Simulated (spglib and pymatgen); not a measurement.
Total pair distribution g(r) of the ideal crystal, all pairs weighted alike, broadened by a Gaussian of σ = 0.08 Å:

| r (Å) | g(r) |
|---|---|
| 2.6 | 0.00 |
| 2.7 | 0.11 |
| 2.8 | 2.07 |
| 2.9 | 8.48 |
| 3.0 | 7.67 |
| 3.1 | 1.55 |
| 3.2 | 0.07 |
| 3.3 | 0.00 |
| 3.4 | 0.00 |
| 3.5 | 0.00 |
| 3.6 | 0.00 |
| 3.7 | 0.00 |
| 3.8 | 0.00 |
| 3.9 | 0.03 |
| 4.0 | 0.44 |
| 4.1 | 1.64 |
| 4.2 | 2.05 |
| 4.3 | 0.75 |
| 4.4 | 0.07 |
| 4.5 | 0.00 |
| 4.6 | 0.00 |
| 4.7 | 0.00 |
| 4.8 | 0.01 |
| 4.9 | 0.35 |
| 5.0 | 2.95 |
| 5.1 | 6.26 |
| 5.2 | 3.29 |
| 5.3 | 0.40 |
| 5.4 | 0.01 |
| 5.5 | 0.00 |
| 5.6 | 0.01 |
| 5.7 | 0.17 |
| 5.8 | 1.29 |
| 5.9 | 2.31 |
| 6.0 | 1.07 |

Problem. Pick the candidate that matches the pair distribution.
A) CdI2, P-3m1 (No. 164), a = b = 4.2919 Å, c = 43.3968 Å, α = β = 90.00°, γ = 120.00°
B) CdAu, P31m (No. 157), a = b = 8.2176 Å, c = 5.8304 Å, α = β = 90.00°, γ = 120.00°
C) CdAu3, I4/mmm (No. 139), a = b = 4.1995 Å, c = 8.2161 Å, α = β = γ = 90.00°
D) CdI2, R3m, hexagonal axes (No. 160), a = b = 4.2906 Å, c = 131.0520 Å, α = β = 90.00°, γ = 120.00°

Solution. C, CdAu3, I4/mmm (No. 139), a = b = 4.1995 Å, c = 8.2161 Å, α = β = γ = 90.00°

Other candidates: CdI2, DFT-relaxed, Materials Project mp-567402; CdAu, DFT-relaxed, Materials Project mp-16886; CdI2, DFT-relaxed, Materials Project mp-1188728.

Coordinates from mp-1183643 of the Materials Project (computed, not measured). Analysis: spglib and pymatgen, 0.01 Å.
